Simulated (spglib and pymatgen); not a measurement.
TmGa3Os in Pm-3m

Space group Pm-3m (No. 221); a = 6.3407 Å, b = 6.3407 Å, c = 6.3407 Å, α = 90.00°, β = 90.00°, γ = 90.00°

```csv
atom,site,symmetry,x,y,z
Tm,3d,4/mm.m,0.0000,0.0000,0.5000
Ga,8g,.3m,0.2884,0.2884,0.2884
Ga,1a,m-3m,0.0000,0.0000,0.0000
Os,3c,4/mm.m,0.0000,0.5000,0.5000
```

The cell is strained by -3 % along [001]; perpendicular directions and fractional coordinates are kept.

Task: Give the symmetry of the changed crystal and its independent sites.

Result: Tetragonal, point group 4/mmm (order 16, from 48), Pearson symbol tP15. (No energy is implied.) Sites in one of the equivalent settings:

Space group P4/mmm (No. 123); a = b = 6.3407 Å, c = 6.1505 Å, α = β = γ = 90.00°

```
atom  site  symmetry       x       y       z
----  ----  --------  ------  ------  ------
Tm      2f      mmm.  0.0000  0.5000  0.0000
Tm      1b     4/mmm  0.0000  0.0000  0.5000
Ga      8r       ..m  0.2884  0.2884  0.2884
Ga      1a     4/mmm  0.0000  0.0000  0.0000
Os      2e      mmm.  0.0000  0.5000  0.5000
Os      1c     4/mmm  0.5000  0.5000  0.0000
```

Structure: Materials Project mp-1207932, relaxed with DFT. Analysis: spglib and pymatgen, 0.01 Å.
